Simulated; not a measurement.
# Preparing K3BrCl2 (P-3m1) as a host crystal, part 2 of 2

Before any defect goes in: K3BrCl2 (P-3m1) at rest, and how it screens a charge.

Plane-wave PAW DFPT, PBEsol; dielectric tensors, Born charges and zone-centre modes of the host; PAW set soft_1 (the session's first sound run).

So far, mean electronic dielectric tensor: step 2 (dielectric tensors of the host) 2.47.

### Step 3. Defect free supercell relaxed from displaced atoms

This step: plane-wave PAW DFT, PBEsol; relaxation of the defect-free supercell from random displacements, a test of the host's stability; PAW set soft_1.

System of this step: K3BrCl2 (P-3m1). It takes space group P-3m1 (No. 164, trigonal). Conventional cell: a = 4.483 Å, b = 4.483 Å, c = 11.001 Å, α = 90.00°, β = 90.00°, γ = 120.00°. K has 6 Cl at 3.14 Å nearest. K has 3 Cl at 3.14 Å and 3 Br at 3.24 Å nearest. Nearest to Br lie 6 K at 3.24 Å. Nearest to Cl lie 6 K at 3.14 Å. Farther neighbours and most contacts between anions are not listed.

The input, pristine.rattled/input.yaml:

```yaml
crystal:
  lattice:
    - [8.9657564044, 5.72e-08, 0.0]
    - [-4.4828782518, 7.7645727817, 0.0]
    - [0.0, 0.0, 11.0012217751]
  atoms:
    - { symbol: K, position: [0.0, 0.0, 0.5] }
    - { symbol: K, position: [0.1666666666, 0.3333333334, 0.1774033234] }
    - { symbol: K, position: [0.3333333334, 0.1666666666, 0.8225966766] }
    - { symbol: Br, position: [0.0, 0.0, 0.0] }
    - { symbol: Cl, position: [0.1666666666, 0.3333333334, 0.6613964545] }
    - { symbol: Cl, position: [0.3333333334, 0.1666666666, 0.3386035455] }
    - { symbol: K, position: [0.0, 0.5, 0.5] }
    - { symbol: K, position: [0.1666666666, 0.8333333333, 0.1774033234] }
    - { symbol: K, position: [0.3333333334, 0.6666666666, 0.8225966766] }
    - { symbol: Br, position: [0.0, 0.5, 0.0] }
    - { symbol: Cl, position: [0.1666666666, 0.8333333333, 0.6613964545] }
    - { symbol: Cl, position: [0.3333333334, 0.6666666666, 0.3386035455] }
    - { symbol: K, position: [0.5, 0.0, 0.5] }
    - { symbol: K, position: [0.6666666666, 0.3333333334, 0.1774033234] }
    - { symbol: K, position: [0.8333333333, 0.1666666666, 0.8225966766] }
    - { symbol: Br, position: [0.5, 0.0, 0.0] }
    - { symbol: Cl, position: [0.6666666666, 0.3333333334, 0.6613964545] }
    - { symbol: Cl, position: [0.8333333333, 0.1666666666, 0.3386035455] }
    - { symbol: K, position: [0.5, 0.5, 0.5] }
    - { symbol: K, position: [0.6666666666, 0.8333333333, 0.1774033234] }
    - { symbol: K, position: [0.8333333333, 0.6666666666, 0.8225966766] }
    - { symbol: Br, position: [0.5, 0.5, 0.0] }
    - { symbol: Cl, position: [0.6666666666, 0.8333333333, 0.6613964545] }
    - { symbol: Cl, position: [0.8333333333, 0.6666666666, 0.3386035455] }
basis:
  ecutwfc: 420
  xc_grid: 2
hamiltonian:
  xc: pbesol
  pseudopotentials: { kind: paw, paw: { folder: soft_1 }, xc_functional: pbe }
kpoints:
  mp_grid: { grid: [1, 1, 1], shift: [0.25, 0.25, 0.25] }
scf:
  occupations: { method: fermi_dirac, width: 0.01 }
  max_iter: 80
output:
  forces: true
relax:
  f_tol: 0.01
  max_steps: 120
  random_displacement: { amplitude: 0.08, seed: 7010 }
checkpoint:
  write: "../pristine.rattled.run"
  compress: false
  write_wavefunctions: false
  write_every: 100000
```

Launch:

```bash
$ dft run input.yaml --threads 4 --pin off --max-ram 7536MiB --backend cpu --events-out ev --progress --plain --runs-dir out
```

Numbers of over 12 decimals in the logs are rounded to 6 here.

Log:

```text
[...]
Crystal: 24 atoms, lattice volume = 765.853 Å³
Basis set: ecut = 420 eV, 14863 PW (Γ), exchange–correlation on 120×120×150 points (8 copies of the dense FFT grid, shifted against one another)
Bands: 120, of which v1, the nominal top of the filled ones, is band 96 counted from 1 (95 counted from 0)
Symmetry: 1 space group operations
k-points: 1
[...]
SCF iter   1: F=—  HF=-37679.940887 eV  |F-HF|=—  |Δ(HF+E_count)|=         —  Δρ=4.42e-2  dr2=2.50e1  ethr=3.10e-3  ⟨swp⟩=8.0  Hψ=531  notcnv=0  defer=6
[...]
SCF iter   7: F=-37669.885302 eV  HF=-37669.885295 eV  |F-HF|=7.31e-6  |Δ(HF+E_count)|=   7.53e-5  Δρ=1.95e-5  dr2=2.44e-6  ethr=1.30e-9  ⟨swp⟩=4.0  Hψ=501  notcnv=0
SCF 1 converged in 7 iterations: F = -37669.885302 eV  dr2 = 2.44e-6
[...]
relax step   1: F+E_penalty+E_count = -37669.88530198 eV  Δ(F+E_penalty+E_count) = +0.000e0 eV  max|allowed force component| = 2.425e-1 eV/Å  Δτ_max = 0.0000 Å  (7 SCF iters, dr2 threshold 2.50e-6 eV, accepted)
[... the SCF cycles and remarks between the steps are left out from here to the last step ...]
relax step   2: F+E_penalty+E_count = -37670.01220802 eV  Δ(F+E_penalty+E_count) = -1.269e-1 eV  max|allowed force component| = 1.109e-1 eV/Å  Δτ_max = 0.0687 Å  (5 SCF iters, dr2 threshold 3.68e-6 eV, accepted)
relax step   3: F+E_penalty+E_count = -37670.04179727 eV  Δ(F+E_penalty+E_count) = -2.959e-2 eV  max|allowed force component| = 6.570e-3 eV/Å  Δτ_max = 0.0540 Å  (6 SCF iters, dr2 threshold 7.68e-7 eV, accepted)
iter 1 solved again at ethr=5.08e-11 eV; its pass at ethr=3.10e-3 eV (dr2=9.75e-8 eV) is discarded
[...]
SCF iter   2: F=-37670.041797 eV  HF=-37670.041797 eV  |F-HF|=2.41e-8  |Δ(HF+E_count)|=   8.75e-5  Δρ=1.25e-6  dr2=1.50e-8  ethr=5.08e-11  ⟨swp⟩=4.0  Hψ=349  notcnv=0
SCF 4 converged in 2 iterations: F = -37670.041797 eV  dr2 = 1.50e-8
relax step   4: F+E_penalty+E_count = -37670.04179731 eV  Δ(F+E_penalty+E_count) = -3.562e-8 eV  max|allowed force component| = 6.563e-3 eV/Å  Δτ_max = 0.0000 Å  (2 SCF iters, accepted)
SCF converged after 2 iterations
Free energy (F): -37670.041797 eV
[...]
Internal energy: -37670.041797 eV  (E = F + TS)
E sigma→0 (E₀):  -37670.041797 eV
Fermi energy:    4.041359 eV
[...]
--- Forces (eV/Å), atoms counted from 1 ---
  atom   1  K     -0.00125776    -0.00101326    -0.00319136
  atom   2  K     -0.00355015    -0.00205937     0.00059127
  atom   3  K      0.00033708    -0.00106333    -0.00472457
  atom   4  Br     0.00049436    -0.00257982     0.00268726
  atom   5  Cl     0.00092641     0.00389538     0.00264446
  atom   6  Cl     0.00277830     0.00173898     0.00226458
  atom   7  K     -0.00483776    -0.00405596    -0.00014370
  atom   8  K     -0.00063190    -0.00109969    -0.00178245
  atom   9  K     -0.00045738    -0.00656360     0.00174710
  atom  10  Br     0.00041853     0.00111905    -0.00196295
  atom  11  Cl    -0.00161734     0.00237736     0.00200118
  atom  12  Cl     0.00447865     0.00117919    -0.00236036
  atom  13  K     -0.00195466    -0.00008928     0.00403883
  atom  14  K     -0.00245757     0.00281282     0.00249978
  atom  15  K     -0.00000433    -0.00131441    -0.00008380
  atom  16  Br     0.00069067     0.00204455     0.00146531
  atom  17  Cl     0.00269764     0.00040248    -0.00038093
  atom  18  Cl     0.00592805     0.00094945    -0.00099990
  atom  19  K     -0.00049912     0.00034640    -0.00000698
  atom  20  K     -0.00387678    -0.00143313     0.00164852
  atom  21  K      0.00120397     0.00331277    -0.00123925
  atom  22  Br     0.00075723    -0.00062999    -0.00357277
  atom  23  Cl    -0.00060195     0.00298693     0.00030100
  atom  24  Cl     0.00102878    -0.00127799    -0.00145207
  max |Σ_I F_I| component: 1.45e-5 eV/Å
--- Relaxed structure (4 steps of the walk, 4 accepted, 0 SCFs on fresh bases) ---
  F+E_penalty+E_count = -37670.04179731 eV   max|allowed force component| = 6.563e-3 eV/Å
  atoms:
    - { symbol: K, position: [4.489392968459941e-5, -0.000357, 0.500165] }
    - { symbol: K, position: [0.166744, 0.333350, 0.177670] }
    - { symbol: K, position: [0.333509, 0.166401, 0.822567] }
    - { symbol: Br, position: [5.673380200401565e-5, -5.734035624172776e-5, -0.000228] }
    - { symbol: Cl, position: [0.166580, 0.332708, 0.660956] }
    - { symbol: Cl, position: [0.332911, 0.166179, 0.338648] }
    - { symbol: K, position: [0.000373, 0.499986, 0.500022] }
    - { symbol: K, position: [0.166429, 0.833127, 0.177638] }
    - { symbol: K, position: [0.333737, 0.666599, 0.822131] }
    - { symbol: Br, position: [1.3351344183815117e-5, 0.499593, -2.758036695208804e-5] }
    - { symbol: Cl, position: [0.166846, 0.832907, 0.661047] }
    - { symbol: Cl, position: [0.333054, 0.666411, 0.338917] }
    - { symbol: K, position: [0.500059, -0.000311, 0.499721] }
    - { symbol: K, position: [0.666567, 0.332881, 0.177528] }
    - { symbol: K, position: [0.833403, 0.166274, 0.822126] }
    - { symbol: Br, position: [0.499912, -0.000519, -9.546446552578541e-5] }
    - { symbol: Cl, position: [0.666443, 0.332845, 0.661030] }
    - { symbol: Cl, position: [0.833008, 0.166453, 0.338972] }
    - { symbol: K, position: [0.499886, 0.499462, 0.499833] }
    - { symbol: K, position: [0.666980, 0.833404, 0.177660] }
    - { symbol: K, position: [0.833267, 0.665921, 0.822359] }
    - { symbol: Br, position: [0.500086, 0.499917, 0.000224] }
    - { symbol: Cl, position: [0.666624, 0.832609, 0.660964] }
    - { symbol: Cl, position: [0.833230, 0.666427, 0.338944] }
```

Elapsed: 28 s, on 4 threads of Arm Neoverse N1, shared host; peak memory 0.81 GiB.

The steps of the relaxation:

```csv
step,energy less that of the first step (eV),largest force component (eV/Å)
1,0.0000,0.2425
2,-0.1269,0.1109
3,-0.1565,0.0066
4,-0.1565,0.0066
```

The relaxed structure:

```xyz
24
Lattice="8.9658 0.0000 0.0000 -4.4829 7.7646 0.0000 0.0000 0.0000 11.0012" Properties=species:S:1:pos:R:3 pbc="T T T"
K     0.0020   -0.0028    5.5024
K     0.0006    2.5883    1.9546
K     2.2442    1.2920    9.0492
Br    0.0008   -0.0004   -0.0025
Cl    0.0020    2.5833    7.2713
Cl    2.2398    1.2903    3.7255
K    -2.2380    3.8822    5.5008
K    -2.2426    6.4689    1.9542
K     0.0039    5.1759    9.0444
Br   -2.2395    3.8791   -0.0003
Cl   -2.2379    6.4672    7.2723
Cl   -0.0014    5.1744    3.7285
K     4.4848   -0.0024    5.4975
K     4.4840    2.5847    1.9530
K     6.7267    1.2910    9.0444
Br    4.4844   -0.0040   -0.0011
Cl    4.4831    2.5844    7.2721
Cl    6.7224    1.2924    3.7291
K     2.2428    3.8781    5.4988
K     2.2439    6.4710    1.9545
K     4.4856    5.1706    9.0470
Br    2.2426    3.8816    0.0025
Cl    2.2443    6.4649    7.2714
Cl    4.4830    5.1745    3.7288
```

The relaxation ends 6.5 meV an atom lower than the displaced start, with a largest force component of 0.0066 eV/Å.

### Step 4. Outcome

```json
{
 "electronic dielectric constant": "(2.47, 2.47, 2.46) along x, y and z",
 "static dielectric constant": "5.30",
 "gap on the k-mesh of the response run (PBEsol)": "4.54 eV",
 "symmetric supercell less the displaced and relaxed one": "0.000 eV"
}
```

What this shows: The energy fell by 0.156 eV from the randomly displaced start; against the sites as typed, Cl18 ends farthest off, by 0.01 Å, once the mean shift is taken out. The displaced cell ends within 0.01 eV of the symmetric one, so no lower structure shows in this supercell. The k-mesh can miss the band edges, so this gap is an upper bound at this level. All at zero temperature.

[Logs are printed without paths, hosts, clocks, repeated set-up lines and the standing remarks that a program may print on its own settings, such as how far it seeks lower states.]

[Hosts, paths, dates, database ids (printed as entryN), source tags and the programs' standing remarks are cut or masked in the printed files.]

[Runs of the host that timed out are not shown.]

[For some hosts the program warned that the k-mesh of the response run may be too coarse for force constants and the static dielectric constant; such warnings are not always shown.]
